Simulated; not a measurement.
## What SiSn2 (model cell, started as cuprite) distorts into

Aim: this structure of SiSn2 (model cell, started as cuprite) is to be tested for unstable modes, and one is followed downhill.

Method: DFT PBEsol, scalar-relativistic, plane waves, PAW.

The structure was built from a prototype and need not be the compound's stable phase.

**1. Set-up**

The structure is cubic, space group Pn-3m (No. 224). Conventional cell: a = 5.767 Å, b = 5.767 Å, c = 5.767 Å, α = 90.00°, β = 90.00°, γ = 90.00°. Si has 4 Sn at 2.50 Å nearest. Sn has 2 Si at 2.50 Å nearest. Farther neighbours are not listed.

**2. The dispersion**

The cell comes from relaxations at this level that are not shown. Stability and thermal properties need the whole zone. Linear response on a 2×2×2 q mesh gives force constants as far as a supercell of that size would.

input.yaml

```yaml
crystal:
  lattice:
    - [5.7670116997, 0.0, 0.0]
    - [0.0, 5.7670116997, 0.0]
    - [0.0, 0.0, 5.7670116997]
  atoms:
    - { symbol: Si, position: [0.0, 0.0, 0.0] }
    - { symbol: Si, position: [0.5, 0.5, 0.5] }
    - { symbol: Sn, position: [0.25, 0.25, 0.25] }
    - { symbol: Sn, position: [0.75, 0.75, 0.25] }
    - { symbol: Sn, position: [0.75, 0.25, 0.75] }
    - { symbol: Sn, position: [0.25, 0.75, 0.75] }
kpoints:
  mp_grid: { grid: [6, 6, 6] }
hamiltonian:
  xc: pbesol
scf:
  occupations: { method: methfessel_paxton, width: 0.2 }
output:
  eigenvalues: true
phonons:
  method: dfpt
  qmesh: [2, 2, 2]
  temperatures: { t_max: 1000, t_step: 50 }
  qpath:
    path:
      - [[0.0, 0.0, 0.0], [0.0, 0.5, 0.0], [0.5, 0.5, 0.0], [0.0, 0.0, 0.0], [0.5, 0.5, 0.5], [0.0, 0.5, 0.0]]
      - [[0.5, 0.5, 0.5], [0.5, 0.5, 0.0]]
    npoints: 10
```

Started as:

```
$ dft run input.yaml --threads 8 --pin off --max-ram 14336MiB --backend cpu --events-out ev --progress --plain --runs-dir out
```

Numbers of over 12 decimals in the logs are rounded to 6 here.

The log of the run:

```text
Warning: phonons: the dynamical matrix that this run interpolates holds no multipole term above the dipole-dipole one, and a site of this crystal is no centre of inversion, so its interpolated transverse optical and acoustic branches and sound speeds can stay off near Gamma, and the density of states and the thermodynamics with them. What a run solves at a wave vector of phonons.qpoints, Gamma apart, where the deck admits one, is free of this, and under fd what a larger phonons.supercell samples
Engine: dft, aarch64-unknown-linux-gnu
Pseudopotentials: kind: paw
Pseudopotential: Si, paw, valence charge 4, recommended cutoff 420 eV (normal), Si.paw
Pseudopotential: Sn, paw, valence charge 14, recommended cutoff 420 eV (normal), Sn.paw
Functional definition: PBEsol
  exchange = pbesol_x
  correlation = pbesol_c
Crystal: 6 atoms, lattice volume = 191.802 Å³
Basis set: ecut = 420 eV, 3743 PW (Γ), exchange–correlation on 80×80×80 points (8 copies of the dense FFT grid, shifted against one another)
Bands: 39, of which v1, the nominal top of the filled ones, is band 32 counted from 1 (31 counted from 0)
Symmetry: 48 space group operations
k-points: 20 of 216
Non-local potential: Si, projectors of the file, l = 0: 2, l = 1: 2, l = 2: 2
Non-local potential: Sn, projectors of the file, l = 0: 2, l = 1: 2, l = 2: 2, l = 3: 2
PAW form: soft (Blöchl's): semilocal exchange-correlation on the pseudo side does not see the compensation charge
PAW frozen core: Si, regenerated for the run's functional, and the local potential with it (the file was generated under x = pbe(κ = 0.804, μ = 0.219515), c = pbe(β = 0.066725))
PAW frozen core: Sn, regenerated for the run's functional, and the local potential with it (the file was generated under x = pbe(κ = 0.804, μ = 0.219515), c = pbe(β = 0.066725))
PAW one-centre angular grid: Si, 110 points (default); XC on 64 Gauss nodes
PAW one-centre angular grid: Sn, 590 points (default); XC on 64 Gauss nodes
Initial density: superposition of atomic densities (neutral atoms: chi_scale 0, normalization atom), corrected by the library's trained network
Initial wavefunctions: pseudopotential atomic-orbital guess
Functional: x = pbesol(κ = 0.804, μ = 0.123457), c = pbesol(β = 0.046)
SCF iter   1: F=—  HF=-25037.250331 eV  |F-HF|=—  |Δ(HF+E_count)|=         —  Δρ=4.24e-3  dr2=7.78e-2  ethr=1.77e-3  ⟨swp⟩=9.2  Hψ=3576  notcnv=0
preconditioner: auto → Kerker (q_TF=auto, 2.272 Å⁻¹)  [metal: Δε(μ)=0.023 eV  Ē_g=6.416 eV  σ=0.200 eV  W_gap=0.09  n_scr=32 (ndim 8)  ℏωp=13.1 eV  f_vac=0.000  D(μ)=3.87/eV (n_scr^D=26)]
SCF iter   2: F=—  HF=-25037.238193 eV  |F-HF|=—  |Δ(HF+E_count)|=   1.21e-2  S|Δr|=    0.00e0  Δρ=2.36e-3  dr2=2.68e-2  ethr=1.22e-4  ⟨swp⟩=1.9  Hψ=1041  notcnv=0
SCF iter   3: F=—  HF=-25037.232497 eV  |F-HF|=—  |Δ(HF+E_count)|=   5.70e-3  S|Δr|=    0.00e0  Δρ=5.29e-4  dr2=1.12e-3  ethr=4.18e-5  ⟨swp⟩=2.0  Hψ=978  notcnv=0
SCF iter   4: F=—  HF=-25037.232527 eV  |F-HF|=—  |Δ(HF+E_count)|=   2.98e-5  S|Δr|=    0.00e0  Δρ=1.46e-4  dr2=6.42e-5  ethr=1.75e-6  ⟨swp⟩=2.0  Hψ=998  notcnv=0  defer=1
SCF iter   5: F=—  HF=-25037.232523 eV  |F-HF|=—  |Δ(HF+E_count)|=   3.60e-6  S|Δr|=    0.00e0  Δρ=1.83e-5  dr2=9.45e-7  ethr=1.00e-7  ⟨swp⟩=2.0  Hψ=1015  notcnv=0  defer=1
SCF iter   6: F=—  HF=-25037.232524 eV  |F-HF|=—  |Δ(HF+E_count)|=   1.34e-6  S|Δr|=    0.00e0  Δρ=6.35e-6  dr2=1.47e-7  ethr=1.48e-9  ⟨swp⟩=2.0  Hψ=1415  notcnv=0  defer=1
SCF iter   7: F=—  HF=-25037.232524 eV  |F-HF|=—  |Δ(HF+E_count)|=   5.17e-8  S|Δr|=    0.00e0  Δρ=2.04e-6  dr2=8.05e-9  ethr=2.29e-10  ⟨swp⟩=2.0  Hψ=1407  notcnv=0  defer=1
SCF iter   8: F=—  HF=-25037.232524 eV  |F-HF|=—  |Δ(HF+E_count)|=   1.79e-9  S|Δr|=    0.00e0  Δρ=3.52e-7  dr2=4.49e-10  ethr=1.26e-11  ⟨swp⟩=2.0  Hψ=1413  notcnv=0  defer=1
SCF iter   9: F=—  HF=-25037.232524 eV  |F-HF|=—  |Δ(HF+E_count)|=  2.18e-11  S|Δr|=    0.00e0  Δρ=1.06e-7  dr2=3.98e-11  ethr=1.00e-12  ⟨swp⟩=1.8  Hψ=870  notcnv=0  defer=1
SCF iter  10: F=-25037.232524 eV  HF=-25037.232524 eV  |F-HF|=7.28e-12  |Δ(HF+E_count)|=  1.82e-11  S|Δr|=    0.00e0  Δρ=2.83e-8  dr2=2.48e-12  ethr=1.00e-12  ⟨swp⟩=11.1  Hψ=4015  notcnv=0
SCF 1 converged in 10 iterations: F = -25037.232524 eV  dr2 = 2.48e-12
  greatest PAW one-centre occupation: 0.992 electrons in one spin orbital (limit 2), on the Sn atom at site 3 (counted from 0), in its partial waves of l = 2
Initial density: read from a saved state, or passed on in memory by an earlier SCF of this step, an earlier step, the calling program or the single point that the run made first
iter 1 solved again at ethr=3.54e-7 eV; its pass at ethr=3.10e-3 eV (dr2=2.26e-4 eV) is discarded
SCF iter   1: F=—  HF=-25037.232526 eV  |F-HF|=—  |Δ(HF+E_count)|=         —  Δρ=5.38e-7  dr2=1.05e-9  ethr=3.54e-7  ⟨swp⟩=3.9  Hψ=5816  notcnv=0
eigensolver tolerance schedule: the retry pair's looser diagonalisation over-reported the residual by 216239.35 of it (diagonalisation noise at an unbounded share of the residual, at the tolerance the schedule requests for it); recorded, not acted on — ethr = c·dr2/N_el stays at c = 1.0e-1
preconditioner: auto → Kerker (q_TF=auto, 2.272 Å⁻¹)  [metal: Δε(μ)=0.009 eV  Ē_g=6.418 eV  σ=0.200 eV  W_gap=0.04  n_scr=32 (ndim 8)  ℏωp=13.1 eV  f_vac=0.000  D(μ)=3.77/eV (n_scr^D=18)]
SCF iter   2: F=—  HF=-25037.232524 eV  |F-HF|=—  |Δ(HF+E_count)|=   2.08e-6  S|Δr|=    0.00e0  Δρ=2.46e-7  dr2=2.29e-10  ethr=1.64e-12  ⟨swp⟩=4.5  Hψ=2323  notcnv=0
SCF iter   3: F=—  HF=-25037.232524 eV  |F-HF|=—  |Δ(HF+E_count)|=  3.64e-11  S|Δr|=    0.00e0  Δρ=1.70e-7  dr2=1.07e-10  ethr=1.00e-12  ⟨swp⟩=1.0  Hψ=780  notcnv=0
SCF iter   4: F=—  HF=-25037.232524 eV  |F-HF|=—  |Δ(HF+E_count)|=  2.18e-11  S|Δr|=    0.00e0  Δρ=8.76e-8  dr2=2.84e-11  ethr=1.00e-12  ⟨swp⟩=1.0  Hψ=780  notcnv=0
SCF iter   5: F=-25037.232524 eV  HF=-25037.232524 eV  |F-HF|=3.64e-12  |Δ(HF+E_count)|=  7.28e-12  S|Δr|=    0.00e0  Δρ=1.69e-8  dr2=7.22e-13  ethr=1.00e-12  ⟨swp⟩=5.3  Hψ=2350  notcnv=0
SCF 2 converged in 5 iterations: F = -25037.232524 eV  dr2 = 7.22e-13
phonons: the bands overlap, so this run is a metal and interpolates without the dipole-dipole term. If the crystal is really an insulator or semiconductor, its LO-TO splitting is missing
NSCF: frozen V_eff on 20 k-points
NSCF: frozen V_eff on 68 k-points
DFPT response loops at q = (0, 0, 0) (fractional): preconditioner auto → Kerker (q_TF=auto, 2.272 Å⁻¹) (partly filled bands, converged f_vac=0.000); β = 1.00, the filter's whole step (`scf.mixing.beta` (0.50) is not read by the response loops under this deck's `scf.mixing.preconditioner`; to damp them name `kerker` or `kerker_dos`, under which they read `scf.mixing.beta`, and type it under 1.00, their step now; both keys bind the ground state too); Broyden in place of MSR1
NSCF: frozen V_eff on 224 k-points
DFPT response loops at q = (0, 0, -0.5) (fractional): mixed as the last ones told, above
NSCF: frozen V_eff on 224 k-points
DFPT response loops at q = (0, -0.5, -0.5) (fractional): mixed as the last ones told, above
NSCF: frozen V_eff on 136 k-points
DFPT response loops at q = (-0.5, -0.5, -0.5) (fractional): mixed as the last ones told, above
SCF converged after 10 iterations
Stability not checked: this state was not tested for a lower state beside it, because cold or Methfessel-Paxton smearing, or corrected tetrahedra, fill the levels in a way that the test cannot read (fill_not_monotonic; see scf.lower_state_search)
Free energy (F): -25037.232524 eV
Harris-Foulkes:  -25037.232524 eV  (|F-HF|=7.28e-12)
Internal energy: -25037.222000 eV  (E = F + TS)
E sigma→0 (E₀):  -25037.229893 eV
Entropy (-TS):   -0.010524 eV (-1.754 meV/atom)
Fermi energy:    6.436395 eV
--- Per-component energies (eV) ---
  E_band       = -562.341685
  E_kinetic    = 823.171367
  E_local      = -4693.666407  (includes V_loc(G=0)·N_el)
  E_nonlocal   = -69.280171
  E_hartree    = 2637.101082
  E_xc         = -1622.290394
  E_vxc        = -475.635976  (∫ρ·V_xc dr)
  E_paw        = -17256.216225  (= ΣΔE_a)
  E_vpaw       = -1421.132630  (= ΣTr[D̂ρ^β])
  E_aug_tail   = 0.000013  (compensation charges beyond the density's cutoff)
  E_ewald      = -4857.243744
  E_core_change = 1.202480  (= ΣΔE_core)
  E_smearing   = -0.010524  (= −TS)
  E_closure    = 0.000000  (closes the sum)
  Σ components = -25037.232524   (vs F -25037.232524, Δ=0.00e0)
--- Band table (eV; the first three rows and the last of 20) ---
  k-point 0: bands = [... 28 lower, 4.1347, 4.1347, 4.1412, 7.5352, 7.5352, 7.5352, 7.8708, 7.8708, ... 3 higher]
  k-point 1: bands = [... 28 lower, 4.2635, 4.4436, 5.0200, 6.9783, 6.9783, 7.0077, 7.9312, 8.2396, ... 3 higher]
  k-point 2: bands = [... 28 lower, 4.6460, 5.2467, 6.0929, 6.1694, 6.7195, 6.7195, 7.5173, 7.6522, ... 3 higher]
  k-point 19: bands = [... 28 lower, 5.8798, 6.0990, 6.0990, 6.0990, 8.3797, 8.3797, 8.4744, 8.4744, ... 3 higher]
--- Phonons (Γ-DFPT): 2 representative perturbations + reference (Σ response iterations 6) ---
  ASR residual: 1.845e-5 → 0.000e0 eV/Å²; symmetrization residual: 2.684e-6 eV/Å²
  ASR residual per site (eV/Å²): 3.37e-6 3.37e-6 1.85e-5 1.85e-5 1.85e-5 1.85e-5
  Γ frequencies (cm⁻¹): -88.44 -88.44 -88.44 -87.08 -87.08 -87.08 -83.16 -83.16 0.00 0.00 0.00 193.16 269.23 269.23 269.23 354.87 354.87 354.87
--- Phonons (arbitrary-q DFPT): 4 irreducible q on the 2×2×2 mesh ---
  q = [0.0000, 0.0000, 0.0000] (star 1, of the zone-centre solve; hermiticity 6.66e-7, symmetrization 4.42e-12): -88.44 -88.44 -88.44 -87.08 -87.08 -87.08 -83.16 -83.16 -0.00 0.00 0.00 193.16 269.23 269.23 269.23 354.87 354.87 354.87
  q = [0.0000, 0.0000, -0.5000] (star 3, 4 solved perturbations in 284 linear systems a pass and spin channel, the states on 112 of 216 k-point pairs; hermiticity 8.74e-7, symmetrization 3.59e-10): -85.76 -85.76 -77.61 -77.61 -77.26 -77.26 -62.03 -62.03 -32.26 -32.26 114.60 114.60 261.47 261.47 324.79 324.79 362.79 362.79
  q = [0.0000, -0.5000, -0.5000] (star 3, 4 solved perturbations in 284 linear systems a pass and spin channel, the states on 112 of 216 k-point pairs; hermiticity 7.83e-7, symmetrization 2.26e-10): -91.89 -91.89 -83.05 -83.05 -65.11 -65.11 -58.53 -58.53 -30.26 -30.26 108.57 108.57 250.72 250.72 320.46 320.46 359.68 359.68
  q = [-0.5000, -0.5000, -0.5000] (star 1, 2 solved perturbations in 108 linear systems a pass and spin channel, the states on 68 of 216 k-point pairs; hermiticity 7.03e-7, symmetrization 1.90e-10): -107.71 -107.71 -107.71 -65.68 -65.68 -65.68 -54.27 -54.27 -29.64 -29.64 -29.64 192.35 277.78 277.78 277.78 353.01 353.01 353.01
  sum rule: each row above includes the acoustic sum rule's correction from the zone centre's row sums; it moved no ω² by more than (0.24 cm⁻¹)²
  mesh force constants: q→R imaginary residual 2.73e-17; ASR residual 1.845e-5 → 0.000e0 eV/Å²; symmetrization residual 7.994e-15 eV/Å²
  interpolated dispersion: 62 rows × 18 modes
  density of states and harmonic sums: on the 12×12×12 q-mesh, interpolated from the force constants of a 2×2×2 supercell (no non-analytic term)
  largest difference from the sums on the solved wave vectors: F 6.57e-2 eV, S 8.62e-5 and C_V 2.16e-5 eV/K
  zero-point energy: 0.130230 eV/cell   skipped modes (ω ≤ 0): 844, of them read as no rigid motion or as one in doubt: 841 (1.001e1 modes/cell left out, lowest -107.71 cm⁻¹)   left out of the sums: 5.56e-1 of the cell's modes: C_V's classical limit lies that fraction below 3 k_B per atom; for a crystal, a wire or a layer, F and S can be off by more, and a phonons.interpolated_qmesh denser along its periods is the remedy for the sampling
```

Elapsed: 1.9 min, on 8 threads of Arm Neoverse V2, shared host; peak memory 2.5 GiB; 14 min of CPU time.

Reading the cycles: dr2 is the Hartree energy of the density residual (eV), the measure of convergence; HF is the Harris–Foulkes estimate of the energy, which meets the free energy F at convergence.

This step gave:

```yaml
volume_per_atom: 31.97 Å³
gap_on_the_k_mesh: 0 eV
sum_rule_residual_before_enforcement: 1.85e-5 eV/Å²
lowest_frequency_on_the_path: -107.7 cm⁻¹
point_group: m-3m
highest_frequency_on_the_path_or_at_a_solved_wavevector: 363.1 cm⁻¹
highest_optical_mode_at_the_zone_centre_no_lo_to_term: 354.9 cm⁻¹
lowest_optical_zone_centre_mode: -88.44 cm⁻¹
lowest_mode_on_the_q_mesh_acoustic_modes_at_gamma_apart: -107.7 cm⁻¹
```

Frequencies (cm⁻¹) solved at each irreducible wavevector; negative means imaginary. Frequencies by wavevector, by row:

```tsv
q in reciprocal lattice units	star	mode 1	mode 2	mode 3	mode 4	mode 16	mode 17	mode 18
0 0 0	1	-88.4	-88.4	-88.4	-87.1	354.9	354.9	354.9
0 0 -0.5	3	-85.8	-85.8	-77.6	-77.6	324.8	362.8	362.8
0 -0.5 -0.5	3	-91.9	-91.9	-83	-83	320.5	359.7	359.7
-0.5 -0.5 -0.5	1	-107.7	-107.7	-107.7	-65.7	353	353	353
```

Interpolated from a 2×2×2 q mesh. The phonon branches at the labelled points (cm⁻¹):

```tsv
point	branch 1	branch 2	branch 3	branch 4	branch 15	branch 16	branch 17	branch 18
Γ	-88	-88	-88	-87	269	355	355	355
halfway	-88	-84	-83	-83	292	347	359	359
X	-86	-86	-78	-78	325	325	363	363
halfway	-89	-89	-83	-83	322	322	362	362
M	-92	-92	-83	-83	320	320	360	360
halfway	-88	-87	-86	-84	299	342	359	361
Γ	-88	-88	-88	-87	269	355	355	355
halfway	-96	-96	-80	-77	291	348	358	358
R	-108	-108	-108	-66	278	353	353	353
halfway	-100	-97	-84	-77	297	342	356	360
X	-86	-86	-78	-78	325	325	363	363
jump to R	-108	-108	-108	-66	278	353	353	353
halfway	-102	-102	-93	-72	293	344	357	357
M	-92	-92	-83	-83	320	320	360	360
```

Symmetry leaves 4 wavevectors to solve. The lowest mode among them, the acoustic zeros apart, lies at q = (-0.5, -0.5, -0.5) and is imaginary, 107.7i cm⁻¹, so the energy falls along it.

**3. The mode frozen in, largest atomic shift 0 Å**

The mode followed lies at q = (0, -0.5, -0.5) with frequency 91.9i cm⁻¹ and is 2-fold degenerate, one of the unstable modes though not the softest. At small amplitude the distorted cell has space group no. 93 by a symmetry search on the positions. The undistorted cell that holds it gives the zero of energy on the same k mesh.

System of this step: SiSn2 (model cell, started as cuprite). It takes space group Pn-3m (No. 224, cubic). Conventional cell: a = 5.767 Å, b = 5.767 Å, c = 5.767 Å, α = 90.00°, β = 90.00°, γ = 90.00°. Nearest to Si lie 4 Sn at 2.50 Å. Sn has 2 Si at 2.50 Å nearest. Farther neighbours are not listed.

input.yaml

```yaml
crystal:
  lattice:
    - [-5.7670116997, 0.0, 0.0]
    - [0.0, -5.7670116997, -5.7670116997]
    - [0.0, -5.7670116997, 5.7670116997]
  atoms:
    - { symbol: Si, position: [0.0, 0.0, 0.0] }
    - { symbol: Si, position: [0.0, 0.5, 0.5] }
    - { symbol: Si, position: [0.5, 0.0, 0.5] }
    - { symbol: Si, position: [0.5, 0.5, 0.0] }
    - { symbol: Sn, position: [0.75, 0.25, 0.5] }
    - { symbol: Sn, position: [0.75, 0.75, 0.0] }
    - { symbol: Sn, position: [0.25, 0.0, 0.25] }
    - { symbol: Sn, position: [0.25, 0.5, 0.75] }
    - { symbol: Sn, position: [0.25, 0.0, 0.75] }
    - { symbol: Sn, position: [0.25, 0.5, 0.25] }
    - { symbol: Sn, position: [0.75, 0.75, 0.5] }
    - { symbol: Sn, position: [0.75, 0.25, 0.0] }
kpoints:
  mp_grid: { grid: [6, 6, 6] }
hamiltonian:
  xc: pbesol
scf:
  occupations: { method: methfessel_paxton, width: 0.2 }
output:
  forces: true
  stress: true
  eigenvalues: true
```

The log of the run:

```text
[...]
Crystal: 12 atoms, lattice volume = 383.603 Å³
Basis set: ecut = 420 eV, 7467 PW (Γ), exchange–correlation on 80×120×120 points (8 copies of the dense FFT grid, shifted against one another)
Bands: 77, of which v1, the nominal top of the filled ones, is band 64 counted from 1 (63 counted from 0)
Symmetry: 32 space group operations
[...]
k-points: 40 of 216
[...]
k-point 0: bands = [... 60 lower, 4.7461, 4.8916, 4.8916, 7.5309, 7.5382, 7.5382, 7.7272, 7.7272, ... 9 higher]
  k-point 1: bands = [... 60 lower, 4.9152, 4.9871, 5.1242, 6.9943, 7.0682, 7.1256, 7.5011, 7.6402, ... 9 higher]
  k-point 2: bands = [... 60 lower, 5.3020, 5.3353, 5.6768, 6.4441, 6.5195, 6.7869, 7.3050, 7.4026, ... 9 higher]
  k-point 39: bands = [... 60 lower, 4.8960, 4.8960, 4.8960, 4.8960, 7.7221, 7.7221, 7.7221, 7.7221, ... 9 higher]
[key lines of the parts left out:]
SCF converged after 7 iterations
Free energy (F): -50074.412491 eV
Fermi energy:    6.490912 eV
P = ⅓ Tr σ = 0.0330 GPa (0.330 kbar)
```

Wall time 8.6 s (8 threads); peak memory 2 GiB.

This step gave:

```yaml
pressure: 0.03301 GPa
energy_from_the_undistorted_cell: 0 meV/atom
```

The run ends at a pressure of 0.03 GPa.

**4. The mode frozen in, largest atomic shift 0.6 Å**

The atoms are moved along the unstable eigenvector, the largest shift by 0.6 Å, with the cell fixed.

input.yaml

```yaml
crystal:
  lattice:
    - [-5.7670116997, 0.0, 0.0]
    - [0.0, -5.7670116997, -5.7670116997]
    - [0.0, -5.7670116997, 5.7670116997]
  atoms:
    - { symbol: Si, position: [0.0, -0.0212473875, -0.0212473875] }
    - { symbol: Si, position: [0.0, 0.5212473875, 0.5212473875] }
    - { symbol: Si, position: [0.5, -0.0212473875, 0.5212473875] }
    - { symbol: Si, position: [0.5, 0.5212473875, -0.0212473875] }
    - { symbol: Sn, position: [0.75, 0.25, 0.4264325979] }
    - { symbol: Sn, position: [0.75, 0.75, 0.0735674021] }
    - { symbol: Sn, position: [0.25, 0.0735674021, 0.25] }
    - { symbol: Sn, position: [0.25, 0.4264325979, 0.75] }
    - { symbol: Sn, position: [0.25, 0.0735674021, 0.75] }
    - { symbol: Sn, position: [0.25, 0.4264325979, 0.25] }
    - { symbol: Sn, position: [0.75, 0.75, 0.4264325979] }
    - { symbol: Sn, position: [0.75, 0.25, 0.0735674021] }
kpoints:
  mp_grid: { grid: [6, 6, 6] }
hamiltonian:
  xc: pbesol
scf:
  occupations: { method: methfessel_paxton, width: 0.2 }
output:
  forces: true
  stress: true
  eigenvalues: true
```

The log of the run:

```text
[...]
Crystal: 12 atoms, lattice volume = 383.603 Å³
Basis set: ecut = 420 eV, 7467 PW (Γ), exchange–correlation on 80×120×120 points (8 copies of the dense FFT grid, shifted against one another)
Bands: 77, of which v1, the nominal top of the filled ones, is band 64 counted from 1 (63 counted from 0)
Symmetry: 8 space group operations
[...]
k-point 0: bands = [... 60 lower, 4.9129, 4.9129, 5.6497, 6.3356, 7.2947, 7.2947, 7.3134, 7.6617, ... 9 higher]
  k-point 1: bands = [... 60 lower, 4.9356, 5.2026, 5.4546, 6.4234, 6.9507, 7.0807, 7.3524, 7.5612, ... 9 higher]
  k-point 2: bands = [... 60 lower, 4.7713, 5.3598, 5.7092, 6.1015, 6.3018, 7.1603, 7.2997, 7.4059, ... 9 higher]
  k-point 39: bands = [... 60 lower, 5.0700, 5.2486, 5.2486, 5.6570, 6.5669, 7.7802, 7.7802, 8.2280, ... 9 higher]
[key lines of the parts left out:]
SCF converged after 7 iterations
Free energy (F): -50077.399804 eV
Fermi energy:    6.419591 eV
P = ⅓ Tr σ = -0.8605 GPa (-8.605 kbar)
```

Elapsed: 15 s, on 8 threads; peak memory 1.8 GiB; 1.9 min of CPU time.

This step gave:

```yaml
pressure: -0.8605 GPa
energy_from_the_undistorted_cell: -249.5 meV/atom
```

The energy, extrapolated to zero smearing, is -249.53 meV/atom against the undistorted cell.

The run ends at a pressure of -0.86 GPa, with forces up to 0.88 eV/Å.

**5. Energy along the mode, all amplitudes (two of the runs are shown above)**

An imaginary frequency means negative curvature, so the energy should fall and then rise again as anharmonic terms take over.

Numbers from this step:

```
depth at the lowest point sampled  : 249.5 meV/atom
largest atomic shift at that point : 0.6 Å
```

Energy from the parent against largest atomic shift:

```tsv
largest atomic shift (Å)	energy from the parent (meV/atom)
0.000	0
0.040	-2.32
0.080	-8.93
0.140	-26.3
0.220	-63.3
0.320	-125
0.450	-207
0.600	-250
```

Displacement at unit largest shift by atom:

```tsv
atom	x (Å)	y (Å)	z (Å)	size
Si1	0.000	0.408	0.000	0.408
Si2	0.000	-0.408	0.000	0.408
Si3	0.000	0.000	0.408	0.408
Si4	0.000	0.000	-0.408	0.408
Sn5	0.000	0.707	-0.707	1.000
Sn6	0.000	-0.707	0.707	1.000
Sn7	0.000	-0.707	-0.707	1.000
Sn8	0.000	0.707	0.707	1.000
Sn9	0.000	-0.707	-0.707	1.000
Sn10	0.000	0.707	0.707	1.000
Sn11	0.000	0.707	-0.707	1.000
Sn12	0.000	-0.707	0.707	1.000
```

The lowest of the steps tried is the last one, at 0.6 Å, 250 meV/atom below the parent; the bottom of the well need not coincide with a step.

(Continued in part 2 of 2.)

[Logs are printed without paths, hosts, clocks, repeated set-up lines and the standing remarks that a program may print on its own settings, such as how far it seeks lower states.]

[Hosts, paths, dates, database ids (printed as entryN), source tags and the programs' standing remarks are cut or masked in the printed files.]
